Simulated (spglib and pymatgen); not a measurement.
## Pr2Pd2Pb: a form to analyse

A powder of Pr2Pd2Pb is tetragonal.

Simulated powder pattern, Cu Kα, λ = 1.54184 Å (kinematic, ideal powder, no thermal factors, no anomalous dispersion; the 18 strongest lines at most, above 1 %, up to 2θ = 90°):

```json
[
 {"2θ (°)": "28.10", "I/Imax (%)": "14"},
 {"2θ (°)": "31.51", "I/Imax (%)": "23"},
 {"2θ (°)": "32.30", "I/Imax (%)": "68"},
 {"2θ (°)": "34.22", "I/Imax (%)": "100"},
 {"2θ (°)": "35.35", "I/Imax (%)": "69"},
 {"2θ (°)": "40.51", "I/Imax (%)": "10"},
 {"2θ (°)": "42.72", "I/Imax (%)": "15"},
 {"2θ (°)": "46.64", "I/Imax (%)": "11"},
 {"2θ (°)": "47.46", "I/Imax (%)": "20"},
 {"2θ (°)": "50.86", "I/Imax (%)": "7.9"},
 {"2θ (°)": "52.73", "I/Imax (%)": "12"},
 {"2θ (°)": "54.04", "I/Imax (%)": "16"},
 {"2θ (°)": "58.09", "I/Imax (%)": "8.4"},
 {"2θ (°)": "60.55", "I/Imax (%)": "29"},
 {"2θ (°)": "63.92", "I/Imax (%)": "23"},
 {"2θ (°)": "67.40", "I/Imax (%)": "9.0"},
 {"2θ (°)": "79.54", "I/Imax (%)": "9.6"},
 {"2θ (°)": "79.68", "I/Imax (%)": "8.3"}
]
```

### Question
Index the lines and give the lattice centring and cell parameters.

### Answer
Centring P, a = 8.029 Å, b = 8.029 Å, c = 3.831 Å, α = 90.00°, β = 90.00°, γ = 90.00°. Lines: 28.10° (111), 31.51° (220), 32.30° (201), 34.22° (211), 35.35° (310), 40.51° (320), 42.72° (311), 46.64° (410), 47.46° (002), 50.86° (420), 52.73° (411), 54.04° (331), 58.09° (222), 60.55° (312), 63.92° (511), 67.40° (521), 79.54° (621), 79.68° (213). The structure behind the pattern has space group P4/mbm (No. 127); the lines alone need not fix it.

The structure is the DFT-relaxed one (GGA, GGA+U or r2SCAN) of Materials Project entry mp-672187. Analysis: spglib and pymatgen, 0.01 Å.
